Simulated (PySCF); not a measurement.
Gas-phase reaction: 2 InF3 + I2 ⇌ 2 InI + 3 F2

Energies from PySCF (xtb for GFN2), thermal terms from the rigid-rotor harmonic-oscillator model, ideal gas at 1 bar. † marks an energy on the PBE0/def2-TZVP geometry and frequencies; other levels use their own. MP2 and CCSD(T) freeze the core. All species are closed-shell singlets. I, In: scalar-relativistic def2 core potential, no spin-orbit coupling. MP2 isn't extrapolated to the basis-set limit. CCSD(T) isn't extrapolated to the basis-set limit.

| level | ΔH°(298 K), kJ |
|---|---|
| BLYP/def2-TZVP† | [?] |
| CCSD(T)/def2-SVP† | 1367 |
| CCSD(T)/def2-TZVPP† | 1414 |
| GFN2-xTB | 1052 |
| HF/def2-TZVP† | [?] |
| MP2/def2-SVP† | [?] |
| PBE/def2-TZVP† | [?] |
| PBE0/def2-QZVP† | 1425 |

Task: Complete the blanks.

Result: 
- BLYP/def2-TZVP†, ΔH°(298 K), kJ: 1314
- HF/def2-TZVP†, ΔH°(298 K), kJ: 1529
- MP2/def2-SVP†, ΔH°(298 K), kJ: 1503
- PBE/def2-TZVP†, ΔH°(298 K), kJ: 1337
